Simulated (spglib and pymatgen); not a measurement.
Space group P4₂/mnm (No. 136); a = b = 7.4130 Å, c = 4.1342 Å, α = β = γ = 90.00°

```csv
atom,site,symmetry,x,y,z
Sm,2b,m.mm,0.0000,0.0000,0.5000
Si,4g,m.2m,0.2900,0.2900,0.5000
Re,8i,m..,0.0928,0.3425,0.0000
```

Problem. List the spots of the zero-order Laue zone for the beam along [1 -1 0].

Solution. one of each Friedel pair, out to 0.76 1/Å (kinematic intensities, thin crystal, no double diffraction; above 0.5 % of the strongest):

| hkl | g (1/Å) | d (Å) | I (%) |
|---|---|---|---|
| 110 | 0.191 | 5.242 | 4.3 |
| 111 | 0.308 | 3.246 | 6.9 |
| 1 1 -1 | 0.308 | 3.246 | 6.9 |
| 220 | 0.382 | 2.621 | 3.9 |
| 221 | 0.452 | 2.214 | 44 |
| 2 2 -1 | 0.452 | 2.214 | 44 |
| 002 | 0.484 | 2.067 | 100 |
| 112 | 0.520 | 1.923 | 2.0 |
| 1 1 -2 | 0.520 | 1.923 | 2.0 |
| 330 | 0.572 | 1.747 | 0.7 |
| 222 | 0.616 | 1.623 | 1.3 |
| 2 2 -2 | 0.616 | 1.623 | 1.3 |
| 113 | 0.750 | 1.333 | 2.4 |
| 1 1 -3 | 0.750 | 1.333 | 2.4 |
| 440 | 0.763 | 1.310 | 12 |

Coordinates from mp-1104658 of the Materials Project (computed, not measured). By spglib and pymatgen, symprec 0.01 Å.
